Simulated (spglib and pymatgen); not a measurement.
KNiAsO4 structure problem

The cell below is in an arbitrary setting: basis, origin, orientation and order of atoms are not standard.

```
CELL_PARAMETERS angstrom
      4.73274     7.73780     4.41019
    -10.46582    -4.06963     1.11453
    -11.53741   -15.17954    -4.21225
ATOMIC_POSITIONS crystal
  As 0.14046 0.25721 0.46066
  As 0.38206 0.13641 0.46066
  K  0.83926 0.40781 0.46066
  K  0.68326 0.98581 0.46066
  Ni 0.59166 0.53161 0.46066
  Ni 0.93086 0.86201 0.46066
  O  0.35896 0.47991 0.80536
  O  0.98876 0.16071 0.77986
  O  0.53376 0.23291 0.14146
  O  0.16356 0.91371 0.11596
  O  0.49946 0.07771 0.46066
  O  0.83606 0.56901 0.12456
  O  0.68646 0.82461 0.79676
  O  0.02306 0.31591 0.46066
```

Q: Determine the space group and list the independent atoms.

A: Trigonal, point group -3, Pearson symbol hR14; the primitive cell holds 14 atoms. Sites, in one of the equivalent choices of origin:

Space group R-3, hexagonal axes (No. 148); a = b = 5.0612 Å, c = 28.9595 Å, α = β = 90.00°, γ = 120.00°

```json
[
 {"atom": "K", "site": "6c", "symmetry": "3.", "x": "0.0000", "y": "0.0000", "z": "0.2110"},
 {"atom": "Ni", "site": "6c", "symmetry": "3.", "x": "0.0000", "y": "0.0000", "z": "0.3348"},
 {"atom": "As", "site": "6c", "symmetry": "3.", "x": "0.0000", "y": "0.0000", "z": "0.0604"},
 {"atom": "O", "site": "6c", "symmetry": "3.", "x": "0.0000", "y": "0.0000", "z": "0.1191"},
 {"atom": "O", "site": "18f", "symmetry": "1", "x": "0.3305", "y": "0.0056", "z": "0.0417"}
]
```

The structure is the DFT-relaxed one (GGA, GGA+U or r2SCAN) of Materials Project entry mp-559672. (spglib and pymatgen; tolerance 0.01 Å.)
